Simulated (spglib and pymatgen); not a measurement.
```
Ba2NCl
1.0
    2.06613     1.19288     7.64794
   -2.06613     1.19288     7.64794
    0.00000    -2.38576     7.64794
Ba N Cl
2 1 1
Cartesian
  0.00000   0.00000   5.31039
  0.00000   0.00000  17.63343
  0.00000   0.00000  11.47191
  2.06613   1.19288   7.64794
```

Compute the reciprocal basis b1, b2, b3 (a_i·b_j = 2π δ_ij).

rows in 1/Å:
```
 1.5205   0.8779   0.2739
-1.5205   0.8779   0.2739
 0.0000  -1.7557   0.2739
```

Zone volume 2.193 Å⁻³.

Reduce the Γ-centred 6×6×6 Monkhorst–Pack mesh by symmetry and time reversal: how many points are left?

32 of 216.

The structure is the DFT-relaxed one (GGA, GGA+U or r2SCAN) of Materials Project entry mp-1018099. Analysis: spglib and pymatgen, 0.01 Å.
